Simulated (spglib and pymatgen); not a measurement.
# Ba₂DyMoO₆ in Fm-3m

Space group Fm-3m (No. 225); a = b = c = 8.5052 Å, α = β = γ = 90.00°

| atom | site | symmetry | x | y | z |
|---|---|---|---|---|---|
| Ba | 8c | -43m | 0.2500 | 0.2500 | 0.2500 |
| Dy | 4b | m-3m | 0.5000 | 0.5000 | 0.5000 |
| Mo | 4a | m-3m | 0.0000 | 0.0000 | 0.0000 |
| O | 24e | 4m.m | 0.0000 | 0.0000 | 0.2359 |

### Question
Expand the sites to the full conventional cell.

### Answer
40 atoms, in fractional coordinates:

```
atom       x       y       z
----  ------  ------  ------
Ba    0.2500  0.2500  0.2500
Ba    0.2500  0.2500  0.7500
Ba    0.2500  0.7500  0.2500
Ba    0.2500  0.7500  0.7500
Ba    0.7500  0.2500  0.2500
Ba    0.7500  0.2500  0.7500
Ba    0.7500  0.7500  0.2500
Ba    0.7500  0.7500  0.7500
Dy    0.0000  0.0000  0.5000
Dy    0.0000  0.5000  0.0000
Dy    0.5000  0.0000  0.0000
Dy    0.5000  0.5000  0.5000
Mo    0.0000  0.0000  0.0000
Mo    0.0000  0.5000  0.5000
Mo    0.5000  0.0000  0.5000
Mo    0.5000  0.5000  0.0000
O     0.0000  0.0000  0.2359
O     0.0000  0.0000  0.7641
O     0.0000  0.2359  0.0000
O     0.0000  0.2641  0.5000
O     0.0000  0.5000  0.2641
O     0.0000  0.5000  0.7359
O     0.0000  0.7359  0.5000
O     0.0000  0.7641  0.0000
O     0.2359  0.0000  0.0000
O     0.2359  0.5000  0.5000
O     0.2641  0.0000  0.5000
O     0.2641  0.5000  0.0000
O     0.5000  0.0000  0.2641
O     0.5000  0.0000  0.7359
O     0.5000  0.2359  0.5000
O     0.5000  0.2641  0.0000
O     0.5000  0.5000  0.2359
O     0.5000  0.5000  0.7641
O     0.5000  0.7359  0.0000
O     0.5000  0.7641  0.5000
O     0.7359  0.0000  0.5000
O     0.7359  0.5000  0.0000
O     0.7641  0.0000  0.0000
O     0.7641  0.5000  0.5000
```

Structure: Materials Project mp-1206026, relaxed with DFT. Worked out with spglib and pymatgen to 0.01 Å.
